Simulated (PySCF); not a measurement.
Gas-phase reaction: 2 InH3 + C4H10 (isobutane) + C2H2 (acetylene) ⇌ 2 In(CH3)3

Computed with PySCF and rigid-rotor harmonic-oscillator thermochemistry at 1 bar. † marks an energy on the PBE0/def2-TZVP geometry and frequencies; other levels use their own. MP2 and CCSD(T) freeze the core. All species are closed-shell singlets. In: scalar-relativistic def2 core potential, no spin-orbit coupling. Methyl groups turn as free rotors in In(CH3)3. InH3: computed as isolated molecules; such fragments, hydroxides, amides, oligomers or adducts are transient or little studied in the gas. MP2 isn't extrapolated to the basis-set limit; its ΔH°(298 K) is -303.8 kJ in def2-SVP and -386.1 kJ in def2-TZVPP. CCSD(T) isn't extrapolated to the basis-set limit. The harmonic model lacks anharmonicity and excited electronic states, which grow with temperature; levels with a mode under 35 cm⁻¹ are left out. Internal rotation in C4H10 (isobutane) is treated as a harmonic vibration of one conformer, which makes the entropy rough. Soft modes under 120 cm⁻¹ make the harmonic entropy rough for In(CH3)3.

ΔH° and ΔS° at 298 K: BLYP/def2-TZVP† -303 kJ, -209 J/K; CCSD(T)/def2-SVP† -277 kJ, -209 J/K; MP2/def2-SVP† -304 kJ, -209 J/K; PBE/def2-SVP -325 kJ, -205 J/K.

Question: With the heat capacities included, give log10 K (1 bar) at 500, 600, 1000, 1400, 2500 K from BLYP/def2-TZVP†, CCSD(T)/def2-SVP†, MP2/def2-SVP†, PBE/def2-SVP.

Answer: 
| T (K) | BLYP/def2-TZVP† | CCSD(T)/def2-SVP† | MP2/def2-SVP† | PBE/def2-SVP |
|---|---|---|---|---|
| 500 | 20.7 | 18.0 | 20.8 | 23.2 |
| 600 | 15.4 | 13.2 | 15.5 | 17.6 |
| 1000 | 4.8 | 3.4 | 4.8 | 6.1 |
| 1400 | 0.1 | -0.8 | 0.2 | 1.2 |
| 2500 | -5.1 | -5.6 | -5.0 | -4.4 |
